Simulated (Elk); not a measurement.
**A self-consistent single point of NaI (I4mm, 2 atoms in the cell) with Elk**

Method: LDA (PW92), all-electron FP-LAPW, Elk's shipped species files, APW+lo basis with extra local orbitals run with Elk.

Input as run:

```
tasks
  0

rgkmax
  8.0

gmaxvr
  16.0

nxlo
  2

lorbcnd
  .true.

lmaxi
  2

swidth
  0.000367493

maxscl
  100

avec
    0.0000000000    6.1316038052    6.1316038052
    6.1316038052    0.0000000000    6.1316038052
    6.1316038052    6.1316038052    0.0000000000

sppath
  './'

atoms
  2
  'Na.in'
  1
  0.0077050000  0.0077050000  -0.0077050000    0.0 0.0 0.0
  'I.in'
  1
  0.5000000000  0.5000000000  0.5000000000    0.0 0.0 0.0

ngridk
  3 3 3
```

Output, abridged:

```
│ Elk code version 10.2.4 │

All units are atomic (Hartree, Bohr, etc.)

│ Ground-state run starting from atomic densities │

Lattice vectors :
   0.000000000       6.131603805       6.131603805
   6.131603805       0.000000000       6.131603805
   6.131603805       6.131603805       0.000000000

Unit cell volume      :    461.0544848
Brillouin zone volume :   0.5380062913

Muffin-tin inner radius fraction :   0.1000000000E-01

Nuclei treated as point charges

Species :    1 (Na)
 parameters loaded from : Na.in
 name : sodium
 nuclear charge    :   -11.00000000
 electronic charge :    11.00000000
 atomic mass :    41907.78700
 muffin-tin radius :    2.200000000
 number of radial points in muffin-tin :    397
 atomic positions (lattice), magnetic fields (Cartesian) :
   1 :   0.00000000  0.00000000  0.00000000    0.00000000  0.00000000  0.00000000

Species :    2 (I)
 parameters loaded from : I.in
 name : iodine
 nuclear charge    :   -53.00000000
 electronic charge :    53.00000000
 atomic mass :    231332.6970
 muffin-tin radius :    2.600000000
 number of radial points in muffin-tin :    597
 atomic positions (lattice), magnetic fields (Cartesian) :
   1 :   0.49229500  0.49229500  0.50770500    0.00000000  0.00000000  0.00000000

Total number of atoms per unit cell :    2

Spin treatment :
 spin-unpolarised

Number of Bravais lattice symmetries :   48
Number of crystal symmetries         :    8
Crystal has no inversion symmetry
Complex Hermitian eigensolver will be used

k-point grid :      3     3     3
k-point offset :    0.000000000       0.000000000       0.000000000
k-point set is reduced with full crystal symmetry group
Total number of k-points :        9

Muffin-tin radius times maximum |G+k| :    8.000000000
 using average radius
Maximum |G+k| for APW functions       :    3.333333333
Maximum (1/2)|G+k|²                   :    5.555555556
Maximum |G| for potential and density :    16.00000000
 potential will be trimmed for |G| > 2 gkmax
Constant for pseudocharge density :   10
Radial integration step length :    4

G-vector grid sizes :     45    45    45
Number of G-vectors :    31879

Maximum angular momentum used for
 APW functions                      :    8
 outer part of muffin-tin           :    6
 inner part of muffin-tin           :    2

Total nuclear charge    :   -64.00000000
Total core charge       :    38.00000000
Total valence charge    :    26.00000000
Total excess charge     :    0.000000000
Total electronic charge :    64.00000000

Effective Wigner radius, rₛ :    1.198104104

Number of empty states         :    8
Total number of valence states :   21
Total number of core states    :   38

Conduction state local-orbitals added automatically
Total number of local-orbitals :  149

Exchange-correlation functional :      3     0     0
 Perdew-Wang/Ceperley-Alder, Phys. Rev. B 45, 13244 (1992)
 gradient requirement :    0
 local density approximation (LDA)

Smearing type :    3
 Fermi-Dirac
Smearing width :   0.3674930000E-03
Effective electronic temperature (K) :    116.0451112

Mixing type :    3
 Broyden mixing, J. Phys. A: Math. Gen. 17, L317 (1984)

Kohn-Sham potential initialised from atomic data

│ Self-consistent loop started │
│ Loop number : 1 │
 total energy                :     -7281.89650273
│ Loop number : 2 │
 total energy                :     -7281.81160130
RMS change in Kohn-Sham potential (target) :   0.6601761539E-01 (  0.1000000000E-05)
Absolute change in total energy (target)   :   0.8490142800E-01 (  0.1000000000E-03)
│ Loop number : 3 │
 total energy                :     -7281.03170120
RMS change in Kohn-Sham potential (target) :   0.5852361714E-01 (  0.1000000000E-05)
Absolute change in total energy (target)   :   0.8011254588     (  0.1000000000E-03)
│ Loop number : 4 │
 total energy                :     -7278.77103802
RMS change in Kohn-Sham potential (target) :   0.3648581791E-01 (  0.1000000000E-05)
Absolute change in total energy (target)   :    2.460944548     (  0.1000000000E-03)
│ Loop number : 5 │
 total energy                :     -7276.47544431
RMS change in Kohn-Sham potential (target) :   0.1381703681E-01 (  0.1000000000E-05)
Absolute change in total energy (target)   :    2.910829843     (  0.1000000000E-03)
│ Loop number : 6 │
 total energy                :     -7275.46113996
RMS change in Kohn-Sham potential (target) :   0.3688393611E-02 (  0.1000000000E-05)
Absolute change in total energy (target)   :    1.742011813     (  0.1000000000E-03)
│ Loop number : 7 │
 total energy                :     -7275.09843020
RMS change in Kohn-Sham potential (target) :   0.9153995043E-04 (  0.1000000000E-05)
Absolute change in total energy (target)   :   0.7982127145     (  0.1000000000E-03)
│ Loop number : 8 │
 total energy                :     -7275.09626941
RMS change in Kohn-Sham potential (target) :   0.3719222043E-04 (  0.1000000000E-05)
Absolute change in total energy (target)   :   0.2017139676     (  0.1000000000E-03)
│ Loop number : 9 │
 total energy                :     -7275.09736491
RMS change in Kohn-Sham potential (target) :   0.1343003957E-04 (  0.1000000000E-05)
Absolute change in total energy (target)   :   0.4933299173E-01 (  0.1000000000E-03)
│ Loop number : 10 │
 total energy                :     -7275.09771293
RMS change in Kohn-Sham potential (target) :   0.4454031556E-05 (  0.1000000000E-05)
Absolute change in total energy (target)   :   0.1198522679E-01 (  0.1000000000E-03)
│ Loop number : 11 │
 total energy                :     -7275.09754088
RMS change in Kohn-Sham potential (target) :   0.1225805908E-05 (  0.1000000000E-05)
Absolute change in total energy (target)   :   0.3168350839E-02 (  0.1000000000E-03)
│ Loop number : 12 │
 total energy                :     -7275.09748814
RMS change in Kohn-Sham potential (target) :   0.3107339972E-06 (  0.1000000000E-05)
Absolute change in total energy (target)   :   0.8448342096E-03 (  0.1000000000E-03)
│ Loop number : 13 │
 total energy                :     -7275.09749985
RMS change in Kohn-Sham potential (target) :   0.1165762536E-06 (  0.1000000000E-05)
Absolute change in total energy (target)   :   0.1994941995E-03 (  0.1000000000E-03)
│ Loop number : 14 │
 total energy                :     -7275.09750692
RMS change in Kohn-Sham potential (target) :   0.1558460819E-07 (  0.1000000000E-05)
Absolute change in total energy (target)   :   0.4280071153E-04 (  0.1000000000E-03)
Convergence targets achieved

│ Loop number : 15 │

Energies :
 Fermi                       :     0.267041540216E-01
 sum of eigenvalues          :     -4421.15960971
 electron kinetic            :      7698.99372797
 core electron kinetic       :      7458.39415675
 Coulomb                     :     -14784.6279214
 Coulomb potential           :     -11868.9475521
 nuclear-nuclear             :     -534.834008237
 electron-nuclear            :     -16630.6402741
 Hartree                     :      2380.84636100
 Madelung                    :     -8850.15414529
 xc potential                :     -251.205785566
 exchange                    :     -183.540605397
 correlation                 :     -5.92270843625
 electron entropic           :    -0.827910757910E-12
 total energy                :     -7275.09750721

Density of states at Fermi energy :   0.2722151039E-06
 (states/Hartree/unit cell)

Estimated indirect band gap :   0.1208025806
 from k-point      1 to k-point      1
Estimated direct band gap   :   0.1208025806
 at k-point      1

Charges :
 core                        :    38.00000000
 valence                     :    26.00000000
 interstitial                :    3.002027019
 muffin-tins (core leakage)
  species :    1 (Na)
   atom    1                 :    10.01356436     (   0.000000000    )
  species :    2 (I)
   atom    1                 :    50.98440862     (  0.2054058307E-03)
 total in muffin-tins        :    60.99797298
 total calculated charge     :    63.99581267
 total charge                :    64.00000000
 error                       :   0.4187326646E-02

│ Self-consistent loop stopped │
```

The run converged in 15 iterations. The count includes the last loop, which Elk runs after its targets are met.

The starting cell has typed, rounded lattice constants, without a prior relaxation at this level. Its lattice was rescaled by up to half a per cent. One atom was moved a little off its site on purpose. Spin-orbit coupling is off. Values depend on the basis (sphere radii, cutoffs, local orbitals), which need not be converged.
